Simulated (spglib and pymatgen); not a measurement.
KCuF3 structure problem

```yaml
crystal:
  lattice:
    - [-2.90093, 2.90093, 3.92883]
    - [2.90093, -2.90093, 3.92883]
    - [2.90093, 2.90093, -3.92883]
  atoms:
    - { symbol: K, position: [0.75000, 0.75000, 0.00000] }
    - { symbol: K, position: [0.25000, 0.25000, 0.00000] }
    - { symbol: Cu, position: [0.50000, 0.00000, 0.50000] }
    - { symbol: Cu, position: [0.00000, 0.50000, 0.50000] }
    - { symbol: F, position: [0.77109, 0.72891, 0.50000] }
    - { symbol: F, position: [0.22891, 0.27109, 0.50000] }
    - { symbol: F, position: [0.72891, 0.22891, 0.95782] }
    - { symbol: F, position: [0.27109, 0.77109, 0.04218] }
    - { symbol: F, position: [0.25000, 0.75000, 0.50000] }
    - { symbol: F, position: [0.75000, 0.25000, 0.50000] }
```

Q: Give the reciprocal lattice vectors (with 2π) and the volume of the Brillouin zone.

A: rows in 1/Å:
```
0.0000  1.0830  0.7996
1.0830  0.0000  0.7996
1.0830  1.0830  0.0000
```

Zone volume 1.876 Å⁻³.

Q: Reduce the Γ-centred 8×8×8 Monkhorst–Pack mesh by symmetry and time reversal: how many points are left?

A: 59 of 512.

Coordinates from mp-669347 of the Materials Project (computed, not measured). (spglib and pymatgen; tolerance 0.01 Å.)
